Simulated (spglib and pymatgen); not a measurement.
A powder of Sc6Si7Ni16 is cubic.

Simulated powder pattern, Cu Kα, λ = 1.54184 Å (kinematic, ideal powder, no thermal factors, no anomalous dispersion; the 18 strongest lines at most, above 1 %, up to 2θ = 90°):

```
2θ (°)  I/Imax (%)
------  ----------
13.51           16
15.61           22
31.53           15
35.36          5.4
38.87           13
41.33           76
45.19          100
47.38           38
48.10           13
50.88           13
52.89           20
70.38           13
72.05          9.5
76.45           12
80.76           13
83.43           14
85.03           19
89.26          5.3
```

Question: Index the lines and give the lattice centring and cell parameters.

Answer: With 1/d² = (h² + k² + l²)/a², the values of sin²θ stand in the ratios 3 : 4 : 16 : 20 : 24 : 27 : 32 : 35 : 36 : 40 : 43 : 72 : 75 : 83 : 91 : 96 : 99 : 107. Centring F, a = b = c = 11.351 Å, α = β = γ = 90.00°. Lines: 13.51° (111), 15.61° (200), 31.53° (400), 35.36° (420), 38.87° (422), 41.33° (511)+(333), 45.19° (440), 47.38° (531), 48.10° (600)+(442), 50.88° (620), 52.89° (533), 70.38° (660)+(822), 72.05° (555)+(751), 76.45° (753)+(911), 80.76° (931), 83.43° (844), 85.03° (933)+(771), 89.26° (951)+(773). The structure behind the pattern has space group Fm-3m (No. 225); the lines alone need not fix it.

The structure is the DFT-relaxed one (GGA, GGA+U or r2SCAN) of Materials Project entry mp-5382. By spglib and pymatgen, symprec 0.01 Å.
